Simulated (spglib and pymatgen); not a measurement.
## TiFeAs structure problem

```
TiFeAs
1.0
    6.44046     0.00000     0.00000
   -3.22023     5.57760     0.00000
    0.00000     0.00000     3.45931
Ti Fe As
3 3 3
Cartesian
 -1.30970   2.26847   1.72965
  2.61940   0.00000   1.72965
  1.91053   3.30914   1.72965
 -2.39315   4.14505   0.00000
  4.78629   0.00000   0.00000
  0.82708   1.43255   0.00000
  0.00000   3.71840   0.00000
  3.22023   1.85920   0.00000
  0.00000   0.00000   1.72965
```

Give the reciprocal lattice vectors (with 2π) and the volume of the Brillouin zone.

rows in 1/Å:
```
0.9756  0.5633  0.0000
0.0000  1.1265  0.0000
0.0000  0.0000  1.8163
```

Zone volume 1.996 Å⁻³.

How many irreducible k-points remain of a Γ-centred 4×4×8 mesh, with time reversal?

20 of 128.

Which high-symmetry points and path would a band plot use?

One answer among several that fit: the path of Hinuma et al. (seekpath, lattice type hP2): Γ–M, M–K, K–Γ, Γ–A, A–L, L–H, H–A, L–M, H–K.

```
point      k1      k2      k3
-----  ------  ------  ------
Γ      0.0000  0.0000  0.0000
M      0.5000  0.0000  0.0000
K      0.3333  0.3333  0.0000
A      0.0000  0.0000  0.5000
L      0.5000  0.0000  0.5000
H      0.3333  0.3333  0.5000
```

Structure: Materials Project mp-1095148, relaxed with DFT. By spglib and pymatgen, symprec 0.01 Å.
